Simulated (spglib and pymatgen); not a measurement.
```cif
data_Na4O16Si4Yb4
_chemical_formula_sum 'Na4 Yb4 Si4 O16'
_space_group_name_H-M_alt 'Pnma'
_space_group_IT_number 62
_space_group_name_Hall '-P 2ac 2n'
_cell_length_a 11.38799
_cell_length_b 6.52837
_cell_length_c 5.24132
_cell_angle_alpha 90.000
_cell_angle_beta 90.000
_cell_angle_gamma 90.000
loop_
_atom_site_label
_atom_site_type_symbol
_atom_site_symmetry_multiplicity
_atom_site_Wyckoff_symbol
_atom_site_fract_x
_atom_site_fract_y
_atom_site_fract_z
_atom_site_occupancy
Na1 Na 4 a 0.00000 0.00000 0.00000 1
Yb1 Yb 4 c 0.22140 0.25000 0.50176 1
Si1 Si 4 c 0.39720 0.25000 0.06043 1
O1 O 8 d 0.33149 0.05252 0.19738 1
O2 O 4 c 0.03314 0.25000 0.33165 1
O3 O 4 c 0.11087 0.75000 0.25094 1
```

### Question
Which lines does a powder of this crystal give with Cu Kα radiation (λ = 1.54184 Å)?

### Answer
Simulated powder pattern, Cu Kα, λ = 1.54184 Å (kinematic, ideal powder, no thermal factors, no anomalous dispersion; the 30 strongest lines at most, above 1 %, up to 2θ = 90°):

```csv
2θ (°),I/Imax (%),hkl
15.56,43,(200)
18.64,6.9,(101)
23.12,100,(111)
27.32,25,(020)
29.04,21,(301)
31.42,6.3,(400)
31.59,22,(220)
32.18,55,(311)
33.28,12,(121)
34.22,11,(002)
34.36,10,(410)
37.79,11,(202)
44.33,11,(022)
45.60,11,(511)
45.85,20,(131)
47.13,8.4,(402)
47.26,27,(222)
49.28,10,(412)
50.05,11,(610)
51.45,15,(331)
51.97,9.1,(521)
52.96,5.1,(430)
55.00,12,(113)
56.37,6.7,(040)
59.49,6.1,(701)
59.99,9.4,(313)
62.03,6.8,(612)
66.67,5.5,(721)
73.91,5.0,(333)
84.10,6.4,(921)
```

Coordinates from mp-1192434 of the Materials Project (computed, not measured). Worked out with spglib and pymatgen to 0.01 Å.
